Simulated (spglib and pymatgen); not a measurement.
```cif
data_Nb4Ni4Te8
_chemical_formula_sum 'Nb4 Ni4 Te8'
_space_group_name_H-M_alt 'Pmna'
_space_group_IT_number 53
_space_group_name_Hall '-P 2ac 2'
_cell_length_a 7.98288
_cell_length_b 7.50243
_cell_length_c 6.33898
_cell_angle_alpha 90.000
_cell_angle_beta 90.000
_cell_angle_gamma 90.000
loop_
_atom_site_label
_atom_site_type_symbol
_atom_site_symmetry_multiplicity
_atom_site_Wyckoff_symbol
_atom_site_fract_x
_atom_site_fract_y
_atom_site_fract_z
_atom_site_occupancy
Nb1 Nb 4 e 0.29499 0.00000 0.00000 1
Ni1 Ni 4 h 0.00000 0.11647 0.14203 1
Te1 Te 4 h 0.00000 0.21531 0.75061 1
Te2 Te 4 g 0.25000 0.30901 0.25000 1
```

Describe the stacking of atomic layers parallel to (001) and the surface mesh of an ideal cut.

Surface mesh 7.502 Å × 7.983 Å, angle 90.0°, area 59.89 Å². The stacking repeats (up to a lateral shift) every 6.339 Å. Layers (atoms within 0.1 Å grouped), per mesh:

```tsv
layer	height (Å)	atoms	gap to next (Å)
1	0.00	Nb2	0.90
2	0.90	Ni	0.68
3	1.58	Te4	0.68
4	2.27	Ni	0.90
5	3.17	Nb2	0.90
6	4.07	Ni	0.68
7	4.75	Te4	0.68
8	5.44	Ni	0.90
```

Structure: Materials Project mp-20506, relaxed with DFT. Analysis: spglib and pymatgen, 0.01 Å.
